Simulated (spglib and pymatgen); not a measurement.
```
CELL_PARAMETERS angstrom
      4.15665     0.00000     0.00000
      0.00000     6.25395     3.56648
      0.00000    -6.25395     3.56648
ATOMIC_POSITIONS crystal
  Ce 0.50000 0.57781 0.00019
  Ce 0.50000 0.00019 0.57781
  Y  0.50000 0.41905 0.41905
  Al 0.00000 0.76659 0.76659
  Al 0.00000 0.23215 0.00125
  Al 0.00000 0.00125 0.23215
  Pd 0.00000 0.66895 0.33337
  Pd 0.00000 0.33337 0.66895
  Pd 0.50000 0.00073 0.00073
```

**Question.** Give it as an XYZ file.

**Answer.** 
```xyz
9
Lattice="4.1566 0.0000 0.0000 0.0000 6.2539 3.5665 0.0000 -6.2539 3.5665" Properties=species:S:1:pos:R:3 pbc="T T T"
Ce     2.0783     3.6124     2.0614
Ce     2.0783    -3.6124     2.0614
Y      2.0783     0.0000     2.9891
Al     0.0000     0.0000     5.4681
Al     0.0000     1.4440     0.8324
Al     0.0000    -1.4440     0.8324
Pd     0.0000     2.0987     3.5748
Pd     0.0000    -2.0987     3.5748
Pd     2.0783     0.0000     0.0052
```

Structure: Materials Project mp-1226822, relaxed with DFT. Worked out with spglib and pymatgen to 0.01 Å.
